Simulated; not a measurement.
**AlSe (GaSe type monolayer): converging the G0W0 gap**

Aim: see how the G0W0 gap of AlSe (GaSe type monolayer) on PBE moves with empty bands and screening cutoff, and what each rung costs.

Method: G0W0 on PBE, plane waves, PAW; PAW set soft_1.

**1. The starting structure**

The cell holds 4 atoms: 2 Al and 2 Se. Its edges and angles: a = 3.736 Å, b = 3.736 Å, c = 33.000 Å, α = 90.0°, β = 90.0°, γ = 120.0°. Vacuum lies along c.

The structure was relaxed with PBE-D3(BJ). The runs that relaxed it are not among those shown. The Coulomb interaction is cut off across the vacuum.

**2. 134 empty bands, screening to 28 eV**

Now the one-shot GW correction: screening in the RPA, then the self-energy of the levels asked for. This step takes PAW set soft_1 files.

File input.yaml:

```yaml
crystal:
  lattice:
    - [3.735510186, 0.0, 0.0]
    - [-1.867755093, 3.2350467172, 0.0]
    - [0.0, 0.0, 33.0]
  atoms:
    - { symbol: Al, position: [0.3333333333, 0.6666666667, 0.5388524571] }
    - { symbol: Al, position: [0.3333333333, 0.6666666667, 0.4611475429] }
    - { symbol: Se, position: [0.6666666667, 0.3333333333, 0.5743895668] }
    - { symbol: Se, position: [0.6666666667, 0.3333333333, 0.4256104332] }
  periodic: [true, true, false]
kpoints:
  mp_grid: { grid: [6, 6, 1] }
hamiltonian:
  xc: pbe
  pseudopotentials: { kind: paw, paw: { folder: soft_1 } }
scf:
  occupations: { method: fixed }
gw:
  n_empty_bands: 134
  ecut_chi: 28
  qp_bands: [v2, c2]
  qp_kpoints: band_edges
  screening: { model: contour_deformation }
```

The run is started by

```sh
$ dft run input.yaml --threads 4 --pin off --max-ram 17510MiB --backend cpu --events-out ev --progress --plain --runs-dir out
```

Numbers of over 12 decimals in the logs are rounded to 6 here.

What it wrote:

```text
Engine: dft, aarch64-unknown-linux-gnu
Pseudopotentials: kind: paw
Pseudopotential: Al, paw, valence charge 3, recommended cutoff 420 eV (normal), soft_1/Al.paw
Pseudopotential: Se, paw, valence charge 16, recommended cutoff 420 eV (normal), soft_1/Se.paw
Functional definition: PBE
  parameter kappa = 0.804
  parameter beta = 0.066725
  exchange = pbe_x(kappa = kappa, mu = beta*pi^2/3)
  correlation = pbe_c(beta = beta)
Crystal: 4 atoms, lattice volume = 398.790 Å³
Basis set: ecut = 420 eV, 7875 PW (Γ)
Bands: 23, of which v1, the nominal top of the filled ones, is band 19 counted from 1 (18 counted from 0)
Symmetry: 12 space group operations
Space group: P-6m2 (ITA 187), of the structure as read, at distance tolerance 7.4e-5 Å
k-points: 7 of 36 (time reversal used)
Non-local potential: Al, projectors of the file, l = 0: 2, l = 1: 2, l = 2: 1
Non-local potential: Se, projectors of the file, l = 0: 2, l = 1: 2, l = 2: 3, l = 3: 1
PAW form: soft (Blöchl's): semilocal exchange-correlation on the pseudo side does not see the compensation charge
PAW one-centre angular grid: Al, 110 points (default); XC on 64 Gauss nodes
PAW one-centre angular grid: Se, 590 points (default); XC on 64 Gauss nodes
Initial density: superposition of atomic densities (neutral atoms: chi_scale 0, normalization atom)
Initial wavefunctions: pseudopotential atomic-orbital guess
Functional: x = pbe(κ = 0.804, μ = 0.219515), c = pbe(β = 0.066725)
SCF iter   1: F=—  HF=-12016.354831 eV  |F-HF|=—  |Δ(HF+E_count)|=         —  Δρ=1.64e-2  dr2=1.32e0  ethr=3.10e-3  ⟨swp⟩=7.0  Hψ=766  notcnv=0  defer=12
preconditioner: auto → Resta (q_TF=auto, 1.844 Å⁻¹)  ε∞=1.7  [insulator: Δε(μ)=2.216 eV  Ē_g=9.135 eV  n_scr=18 (ndim 8)  ℏωp=7.9 eV  f_vac=0.726  ε∞_Penn≈1.7  vacuum switching on, ρ_ref=6.1e-3 e/Å³]
SCF iter   2: F=—  HF=-12016.089835 eV  |F-HF|=—  |Δ(HF+E_count)|=   2.65e-1  Δρ=7.97e-3  dr2=2.44e-1  ethr=3.10e-3  ⟨swp⟩=2.1  Hψ=291  notcnv=0  defer=11
SCF iter   3: F=—  HF=-12016.059353 eV  |F-HF|=—  |Δ(HF+E_count)|=   3.05e-2  Δρ=2.45e-3  dr2=8.83e-2  ethr=6.42e-4  ⟨swp⟩=3.9  Hψ=359  notcnv=0  defer=13
SCF iter   4: F=—  HF=-12016.041391 eV  |F-HF|=—  |Δ(HF+E_count)|=   1.80e-2  Δρ=8.21e-4  dr2=6.28e-3  ethr=2.32e-4  ⟨swp⟩=3.7  Hψ=301  notcnv=0  defer=14
SCF iter   5: F=—  HF=-12016.040839 eV  |F-HF|=—  |Δ(HF+E_count)|=   5.51e-4  Δρ=2.73e-4  dr2=1.91e-4  ethr=1.65e-5  ⟨swp⟩=3.3  Hψ=294  notcnv=0  defer=14
SCF iter   6: F=—  HF=-12016.040947 eV  |F-HF|=—  |Δ(HF+E_count)|=   1.08e-4  Δρ=7.94e-5  dr2=2.16e-5  ethr=5.02e-7  ⟨swp⟩=2.7  Hψ=258  notcnv=0  defer=14
SCF iter   7: F=—  HF=-12016.040963 eV  |F-HF|=—  |Δ(HF+E_count)|=   1.57e-5  Δρ=1.03e-5  dr2=6.83e-7  ethr=5.69e-8  ⟨swp⟩=2.9  Hψ=254  notcnv=0  defer=14
SCF iter   8: F=-12016.040963 eV  HF=-12016.040963 eV  |F-HF|=2.18e-9  |Δ(HF+E_count)|=   4.65e-7  Δρ=1.30e-6  dr2=1.40e-8  ethr=2.63e-10  ⟨swp⟩=12.9  Hψ=844  notcnv=0
SCF 1 converged in 8 iterations: F = -12016.040963 eV  dr2 = 1.40e-8
  greatest PAW one-centre occupation: 1.000 electrons in one spin orbital (limit 2), on the Se atom at site 2 (counted from 0), in its partial waves of l = 2
NSCF: frozen V_eff on 7 k-points
G₀W₀ screening: q 1/7
[... further progress lines ...]
SCF converged after 8 iterations
Free energy (F): -12016.040963 eV
Harris-Foulkes:  -12016.040963 eV  (|F-HF|=2.18e-9)
Internal energy: -12016.040963 eV  (E = F + TS)
E sigma→0 (E₀):  -12016.040963 eV
Fermi energy:    -5.872746 eV
--- Per-component energies (eV) ---
  E_band       = -1242.897489
  E_kinetic    = 266.298028
  E_local      = -66269.672749  (includes V_loc(G=0)·N_el)
  E_nonlocal   = -688.924575
  E_hartree    = 33035.467968
  E_xc         = -245.263998
  E_vxc        = -238.542568  (∫ρ·V_xc dr)
  E_paw        = -5198.791110  (= ΣΔE_a)
  E_vpaw       = -382.979166  (= ΣTr[D̂ρ^β])
  E_aug_tail   = -0.000716  (compensation charges beyond the density's cutoff)
  E_ewald      = 27084.846188
  E_smearing   = -0.000000  (= −TS)
  E_closure    = -0.000000  (closes the sum)
  Σ components = -12016.040963   (vs F -12016.040963, Δ=0.00e0)
--- Band table (eV; the first three rows and the last of 7) ---
  k-point 0: bands = [... 15 lower, -6.5623, -6.4940, -6.4940, -6.0300, -2.8741, -2.1938, -0.7152, -0.7152]
  k-point 1: bands = [... 15 lower, -7.8556, -6.9226, -6.8326, -5.8727, -2.1322, -1.8696, -0.6642, -0.4744]
  k-point 2: bands = [... 15 lower, -7.8989, -7.4911, -7.3770, -6.1408, -3.4651, -2.3104, -1.2263, -1.1527]
  k-point 6: bands = [... 15 lower, -9.4912, -7.9595, -7.3099, -6.8146, -3.7887, -1.6040, -1.5502, -0.5431]
--- G₀W₀: contour deformation, 6 samples at zero and on the imaginary axis and 2 off it, 36 q-points, 134 empty bands' worth ---
  eigenvalues of the whole cell's RPA ε∞ on this k-mesh (on a slab, of 1 + 4πα/V) = 1.1975, 2.5298, 2.5298; static W/v taken at q = 0 is 0.567235
  bands read: the sum over 153 bands ends inside a degenerate multiplet in 1 slot, whose members it reads at an even weight; the widest, k=0: bands 153 to 154 (counted from 1) at 1/2 each
  gw.qp_kpoints: band_edges: 7 of 7 stored k-points solved, in 1 pass; an edge of the gap read off the rows below is read off those points alone
    ik  band        ε_KS         Σx   Σc(E_QP)       V_xc       Z   E_QP_lin       E_QP  E_QP is
     0    18     -6.4940   -17.7161     2.1840   -15.2234  0.7676    -6.8044    -6.8026  root
     0    19     -6.0300   -14.7019     1.8004   -12.4288  0.7616    -6.5076    -6.5027  root
     0    20     -2.8741    -8.3157    -3.0759   -12.4382  0.7932    -1.8064    -1.8275  root
     0    21     -2.1938    -7.8324    -3.3648   -12.3030  0.7858    -1.0627    -1.0880  root
     1    18     -6.8326   -17.5037     2.2489   -14.9009  0.7633    -7.1890    -7.1865  root
     1    19     -5.8727   -15.0103     1.7944   -12.7860  0.7627    -6.3063    -6.3025  root
     1    20     -2.1322    -6.1125    -3.4613   -10.4855  0.7694    -1.1989    -1.2205  root
     1    21     -1.8696    -8.1496    -3.2078   -12.4450  0.7818    -0.7510    -0.7820  root
     2    18     -7.3770   -17.3197     2.3976   -14.5027  0.7554    -7.8006    -7.7964  root
     2    19     -6.1408   -15.0166     1.8228   -12.7740  0.7578    -6.5642    -6.5605  root
     2    20     -3.4651    -6.1283    -3.0518    -9.9451  0.7806    -2.6885    -2.7002  root
     2    21     -2.3104    -7.2787    -3.2820   -11.5895  0.7823    -1.2586    -1.2816  root
     3    18     -7.5451   -16.8210     2.5723   -13.7398  0.7373    -8.0620    -8.0540  root
     3    19     -6.8352   -14.0775     1.8637   -11.7233  0.7470    -7.3324    -7.3258  root
     3    20     -3.8169    -6.7193    -2.8209   -10.2820  0.7814    -3.0653    -3.0752  root
     3    21     -2.6915    -7.4484    -3.1503   -11.6136  0.7853    -1.6560    -1.6766  root
     4    18     -7.6964   -16.8742     2.4027   -14.0180  0.7498    -8.1555    -8.1500  root
     4    19     -5.9242   -15.2254     1.8103   -13.0121  0.7610    -6.3304    -6.3271  root
     4    20     -2.4934    -6.3990    -3.2394   -10.4722  0.7663    -1.6386    -1.6596  root
     4    21     -1.3841    -5.0417    -3.4965    -9.3676  0.7607    -0.5669    -0.5547  root
     5    18     -7.5128   -16.7862     2.5680   -13.7000  0.7386    -8.0392    -8.0310  root
     5    19     -6.5294   -14.5999     1.8534   -12.2947  0.7523    -6.9860    -6.9812  root
     5    20     -3.3664    -6.4900    -2.9127   -10.1458  0.7745    -2.6119    -2.6234  root
     5    21     -1.7655    -7.5315    -3.2168   -11.7786  0.7753    -0.7076    -0.7353  root
     6    18     -7.3099   -16.9969     2.5291   -13.9729  0.7426    -7.8116    -7.8047  root
     6    19     -6.8146   -14.2125     1.9236   -11.8142  0.7461    -7.2954    -7.2893  root
     6    20     -3.7887    -5.6354    -2.9316    -9.2311  0.7778    -3.1163    -3.1246  root
     6    21     -1.6040    -6.2041    -3.3706   -10.4545  0.7573    -0.7155    -0.7242  root
```

The job ended after 35 s (4 threads of Arm Neoverse V2, shared host; peak memory 1.4 GiB).

In the SCF lines HF is the Harris–Foulkes energy and dr2 the Hartree energy of the density residual, in eV; the loop may stop once dr2 is under the threshold and the program's other checks hold. Hψ counts applications of the Hamiltonian.

This step gave:

- bands summed: 153
- plane waves in the screening matrix: 143
- q-points in the mesh: 36
- G0W0 gap on the mesh: 3.178 eV
- k of the valence top: 0, 0.1667, 0
- k of the conduction bottom: 0.3333, 0.3333, 0
- starting gap on the mesh: 2.056 eV
- Z at the valence top: 0.7627
- Z at the conduction bottom: 0.7778
- least direct G0W0 gap on the computed points: 3.860 eV

The gap on the mesh goes from 2.06 eV to 3.18 eV, a correction of +1.12 eV, though a band edge has moved to another state.

**3. 320 empty bands, screening to 50 eV**

Another rung: the empty bands reach about as high as the screening cutoff, so the two stay in balance.

input.yaml: that of step 2 with these lines changed.

```diff
@@ -18,5 +18,6 @@
   occupations: { method: fixed }
+  convergence: { dr2_threshold: 1.0e-10 }
 gw:
-  n_empty_bands: 134
-  ecut_chi: 28
+  n_empty_bands: 320
+  ecut_chi: 50.0
   qp_bands: [v2, c2]
```

What it wrote:

```text
[...]
Crystal: 4 atoms, lattice volume = 398.790 Å³
Basis set: ecut = 420 eV, 7875 PW (Γ)
Bands: 23, of which v1, the nominal top of the filled ones, is band 19 counted from 1 (18 counted from 0)
Symmetry: 12 space group operations
[...]
k-points: 7 of 36 (time reversal used)
[...]
SCF iter   1: F=—  HF=-12016.354831 eV  |F-HF|=—  |Δ(HF+E_count)|=         —  Δρ=1.64e-2  dr2=1.32e0  ethr=3.10e-3  ⟨swp⟩=7.0  Hψ=766  notcnv=0  defer=12
[...]
SCF iter  10: F=-12016.040963 eV  HF=-12016.040963 eV  |F-HF|=0.00e0  |Δ(HF+E_count)|=  2.00e-10  Δρ=3.67e-8  dr2=1.57e-11  ethr=1.00e-12  ⟨swp⟩=12.1  Hψ=810  notcnv=0
SCF 1 converged in 10 iterations: F = -12016.040963 eV  dr2 = 1.57e-11
[...]
NSCF: frozen V_eff on 7 k-points
G₀W₀ screening: q 1/7
[... further progress lines ...]
SCF converged after 10 iterations
Free energy (F): -12016.040963 eV
[...]
Internal energy: -12016.040963 eV  (E = F + TS)
E sigma→0 (E₀):  -12016.040963 eV
Fermi energy:    -5.872664 eV
[...]
--- Band table (eV; the first three rows and the last of 7) ---
  k-point 0: bands = [... 15 lower, -6.5622, -6.4939, -6.4939, -6.0300, -2.8740, -2.1937, -0.7151, -0.7151]
  k-point 1: bands = [... 15 lower, -7.8555, -6.9225, -6.8325, -5.8727, -2.1320, -1.8695, -0.6641, -0.4743]
  k-point 2: bands = [... 15 lower, -7.8988, -7.4910, -7.3769, -6.1407, -3.4650, -2.3103, -1.2262, -1.1526]
  k-point 6: bands = [... 15 lower, -9.4911, -7.9595, -7.3098, -6.8145, -3.7886, -1.6039, -1.5501, -0.5431]
[...]
0    18     -6.4939   -17.7161     1.9083   -15.2234  0.7614    -7.0849    -7.0782  root
     0    19     -6.0300   -14.7019     1.5740   -12.4288  0.7552    -6.7403    -6.7291  root
     0    20     -2.8740    -8.3156    -3.2723   -12.4382  0.7871    -2.0106    -2.0238  root
     0    21     -2.1937    -7.8324    -3.5928   -12.3030  0.7800    -1.3005    -1.3159  root
     1    18     -6.8325   -17.5037     1.9818   -14.9009  0.7574    -7.4616    -7.4534  root
     1    19     -5.8727   -15.0103     1.5480   -12.7860  0.7560    -6.5586    -6.5489  root
     1    20     -2.1320    -6.1125    -3.6734   -10.4855  0.7651    -1.4174    -1.4325  root
     1    21     -1.8695    -8.1495    -3.4318   -12.4449  0.7760    -0.9882    -1.0060  root
[...]
6    18     -7.3098   -16.9969     2.3058   -13.9729  0.7367    -8.0430    -8.0280  root
     6    19     -6.8145   -14.2125     1.6708   -11.8142  0.7399    -7.5574    -7.5420  root
     6    20     -3.7886    -5.6353    -3.0813    -9.2311  0.7754    -3.2695    -3.2742  root
     6    21     -1.6039    -6.2041    -3.5718   -10.4544  0.7532    -0.9188    -0.9254  root
```

Wall time 2.2 min (4 threads); peak memory 3.1 GiB; 8.4 min of CPU time.

Numbers from this step:

| Property | Result |
| --- | --- |
| bands summed | 339 |
| plane waves in the screening matrix | 327 |
| q-points in the mesh | 36 |
| G0W0 gap on the mesh | 3.275 eV |
| k of the valence top | 0, 0.1667, 0 |
| k of the conduction bottom | 0.3333, 0.3333, 0 |
| starting gap on the mesh | 2.056 eV |
| Z at the valence top | 0.7560 |
| Z at the conduction bottom | 0.7754 |
| least direct G0W0 gap on the computed points | 3.945 eV |

Against the run with 6×6×1 mesh, 134 empty bands, screening to 28 eV, PAW set soft_1 files, the gap moves by +0.10 eV.

**4. The runs together**

Times are wall times on 4 threads of Arm Neoverse V2, shared host, good to a factor of about two.

| mesh | files | frequency | bands summed | cutoff (eV) | start (eV) | G0W0 (eV) | time | host memory (GiB) |
| --- | --- | --- | --- | --- | --- | --- | --- | --- |
| 6×6×1 | PAW set soft_1 | contour deformation | 153 | 28 | 2.056 | 3.178 | 35 s | 1.4 |
| 6×6×1 | PAW set soft_1 | contour deformation | 339 | 50 | 2.056 | 3.275 | 2.2 min | 3.1 |

The parts of the quasiparticle energy at the two band edges (eV; QP = start + Σx + Σc − Vxc):

| run | edge | start | Σx | Σc | Vxc | Z | QP |
| --- | --- | --- | --- | --- | --- | --- | --- |
| 153 bands | valence top | -5.87 | -15.01 | 1.79 | -12.79 | 0.76 | -6.30 |
| 153 bands | conduction bottom | -3.79 | -5.64 | -2.93 | -9.23 | 0.78 | -3.12 |
| 339 bands | valence top | -5.87 | -15.01 | 1.55 | -12.79 | 0.76 | -6.55 |
| 339 bands | conduction bottom | -3.79 | -5.64 | -3.08 | -9.23 | 0.78 | -3.27 |

 Where G0W0 reorders the edges (153 bands and 339 bands), the two states listed lie further apart at the start than the starting gap.

**5. Summary of results**

```yaml
153_bands_28_ev: 3.178 eV
339_bands_50_ev: 3.275 eV
estimated_limit_in_bands_and_cutoff: 3.35 eV
mesh_and_start: 6×6×1, PBE
```

A line in one over the bands through the two rungs gives 3.35 eV, +0.08 eV from the top rung; with two points alone it is an unchecked estimate. The rungs stand 0.18 eV (153 bands) and 0.08 eV (339 bands) from it. From 153 to 339 bands the gap moves by +0.10 eV while the time grows 3.7-fold. Σc changes by −0.25 eV at the valence top and −0.15 eV at the conduction bottom, so the levels themselves move more than the gap between them. The mesh in the plane is coarse for a sheet; gap and any exciton binding can still move on denser ones. The many-body steps are scalar-relativistic: spin-orbit coupling is not in them.

[Paths, hosts, dates, memory and timing lines, banners, echoed tables and standing remarks are left out of the program output.]

[Logs are printed without paths, hosts, clocks, repeated set-up lines and the standing remarks that a program may print on its own settings, such as how far it seeks lower states.]

[Runs of the session that timed out or met a known fault of the program may be left out.]

[Cells called generated may have been cut or substituted from an entry of the Crystallography Open Database or the Materials Project.]

[Hosts, paths, dates, database ids (printed as entryN), source tags and the programs' standing remarks are cut or masked in the printed files.]
